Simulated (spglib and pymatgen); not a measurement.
Space group P4₃2₁2 (No. 96); a = 5.3155 Å, b = 5.3155 Å, c = 19.8465 Å, α = 90.00°, β = 90.00°, γ = 90.00°

```csv
atom,site,symmetry,x,y,z
Cd,8b,1,0.1535,0.3730,0.2984
P,8b,1,0.4802,0.4758,0.1260
P,8b,1,0.2858,0.1925,0.1845
```

Problem. List all atoms of the conventional cell.

Solution. 24 atoms, in fractional coordinates:

| atom | x | y | z |
|---|---|---|---|
| Cd | 0.1270 | 0.6535 | 0.0484 |
| Cd | 0.1535 | 0.3730 | 0.2984 |
| Cd | 0.3465 | 0.8730 | 0.4516 |
| Cd | 0.3730 | 0.1535 | 0.7016 |
| Cd | 0.6270 | 0.8465 | 0.2016 |
| Cd | 0.6535 | 0.1270 | 0.9516 |
| Cd | 0.8465 | 0.6270 | 0.7984 |
| Cd | 0.8730 | 0.3465 | 0.5484 |
| P | 0.0198 | 0.9758 | 0.6240 |
| P | 0.0242 | 0.9802 | 0.8760 |
| P | 0.4758 | 0.4802 | 0.8740 |
| P | 0.4802 | 0.4758 | 0.1260 |
| P | 0.5198 | 0.5242 | 0.6260 |
| P | 0.5242 | 0.5198 | 0.3740 |
| P | 0.9758 | 0.0198 | 0.3760 |
| P | 0.9802 | 0.0242 | 0.1240 |
| P | 0.1925 | 0.2858 | 0.8155 |
| P | 0.2142 | 0.6925 | 0.5655 |
| P | 0.2858 | 0.1925 | 0.1845 |
| P | 0.3075 | 0.7858 | 0.9345 |
| P | 0.6925 | 0.2142 | 0.4345 |
| P | 0.7142 | 0.8075 | 0.6845 |
| P | 0.7858 | 0.3075 | 0.0655 |
| P | 0.8075 | 0.7142 | 0.3155 |

The structure is the DFT-relaxed one (GGA, GGA+U or r2SCAN) of Materials Project entry mp-913. By spglib and pymatgen, symprec 0.01 Å.
